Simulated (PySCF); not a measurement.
Constitutional and geometric isomers with formula C3H4O. Isolated molecules, 0 K electronic values unless said otherwise. One relaxed conformer stands for each flexible species; it need not be the lowest. Strings in code marks are SMILES.

Quantity: electronic energy of isomers of C3H4O relative to `C=CC=O` (C–C–C–O torsion 180°), in kcal/mol.

A: `O=C1CC1`
B: `C=C1CO1`
C: `C1[C@@H]2O[C@H]12`

Q: Rank these by electronic energy of isomers of C3H4O relative to `C=CC=O` (C–C–C–O torsion 180°) (lowest first), as M06-2X/def2-TZVP (PySCF) gives it.

A: A (16.9 kcal/mol), B (26.3 kcal/mol), C (50.4 kcal/mol)
